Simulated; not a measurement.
Band structure of Mg6ZnCu (P1, 8 atoms in the cell).

```
CELL_PARAMETERS angstrom
      4.83797     0.00000     0.00000
      0.00000     3.12852     5.17206
      0.00000    -3.12852     5.17206
ATOMIC_POSITIONS crystal
  Mg 0.49215 0.83745 0.31998
  Mg 0.50830 0.34585 0.81726
  Mg 0.00807 0.63960 0.19294
  Mg 0.00292 0.16323 0.65408
  Mg 0.01422 0.66875 0.66639
  Mg 0.00578 0.17090 0.16128
  Zn 0.48968 0.83504 0.84141
  Cu 0.47888 0.33920 0.34668
```

Computed with PBEsol, PAW files made with PBE (plane waves).

Settings: kpoints.mp_grid.grid = 3 3 3; hamiltonian.xc = pbesol; hamiltonian.pseudopotentials = {kind: paw} (the program's default PAW files); scf.occupations.method = gaussian; scf.occupations.width = 0.0037 Ry; kpoints.band_path.npoints = 8.

The starting cell comes from a database of computed structures (which also holds hypothetical and non-ambient phases and stackings), without a prior relaxation at this level. Its atoms were displaced at random from the sites of space group no. 38. Spin polarisation is off.

Levels in eV from the Fermi level, bands 42 to 49:
```tsv
point	42	43	44	45	46	47	48	49
Γ	-2.09	-1.85	-1.78	-1.66	-1.46	-0.25	2.91	3.19
X	-0.92	-0.29	0.01	0.17	0.30	0.53	0.88	0.93
S	-2.41	-0.19	-0.09	0.25	0.55	1.39	1.48	1.88
R	-2.55	-1.96	-1.73	-1.56	-1.39	2.65	2.69	2.93
A	-2.65	-2.55	-2.53	0.23	0.64	1.08	1.24	1.64
Z	-1.21	-1.12	-1.03	-0.99	-0.78	-0.67	-0.02	0.12
Y	-2.34	-0.26	0.16	0.51	0.70	1.31	1.43	1.66
X1	-0.92	-0.29	0.01	0.17	0.30	0.53	0.88	0.93
A1	-2.65	-2.55	-2.53	0.23	0.64	1.08	1.24	1.64
T	-2.53	-2.11	-1.97	-1.91	-1.50	2.46	2.64	2.87
```

Bands cross the Fermi level along this path, so the cell is metallic at this level.

Keys are those of the program.
